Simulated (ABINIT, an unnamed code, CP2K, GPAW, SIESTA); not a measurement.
**TlCl (Fm-3m, 2 atoms in the cell) computed with different codes at matched settings**

Band-structure calculation.

```
CELL_PARAMETERS angstrom
      0.00000     3.21955     3.21955
      3.21955     0.00000     3.21955
      3.21955     3.21955     0.00000
ATOMIC_POSITIONS crystal
  Tl 0.00000 0.00000 0.00000
  Cl 0.50000 0.50000 0.50000
```

Shared settings, as the unnamed code writes them: kpoints.mp_grid.grid = 5 5 5; scf.occupations.method = fermi_dirac; scf.occupations.width = 0.0007 Ry. Potentials and cutoffs stand in the table.

```json
[
 {"code": "SIESTA", "model": "LDA PW92, numerical atomic orbitals DZP, PseudoDojo LDA standard norm-conserving potentials (rewritten from UPF to PSML)", "gap along the path (eV)": "2.26", "smallest direct gap (eV)": "2.26", "cutoff": "grid 400 Ry"},
 {"code": "ABINIT", "model": "LDA (PW92), PAW (JTH v2.0 LDA PAW)", "gap along the path (eV)": "2.17", "smallest direct gap (eV)": "2.17", "cutoff": "26 Ha"},
 {"code": "CP2K", "model": "LDA (Pade form), GPW, DZVP-MOLOPT-SR-GTH basis, GTH-PADE potentials (GTH_POTENTIALS)", "gap along the path (eV)": "2.14", "smallest direct gap (eV)": "2.14", "cutoff": "grid 500 Ry"},
 {"code": "unnamed code", "model": "LDA (PW92), default PAW files made with PBE", "gap along the path (eV)": "2.17", "smallest direct gap (eV)": "2.17", "cutoff": "30.9 Ry"},
 {"code": "GPAW", "model": "LDA (Perdew-Wang 92), GPAW PAW datasets LDA (gpaw-data 1.0.1)", "gap along the path (eV)": "2.13", "smallest direct gap (eV)": "2.13", "cutoff": "550 eV"}
]
```

On the unnamed code's run: spin-orbit coupling is off.

The spread over the programs that give each value: gap along the path within 0.13 eV; smallest direct gap within 0.13 eV.

SIESTA and CP2K use small atom-centred bases, whose incompleteness enters pressures, forces and empty levels differently from a plane-wave cutoff.

The starting cell comes from a database of computed structures (which also holds hypothetical and non-ambient phases and stackings), without a prior relaxation at this level.

Left out of this page: Quantum ESPRESSO, Elk and FLEUR (not drawn, or without a comparable value).

Keys are those of the unnamed code.
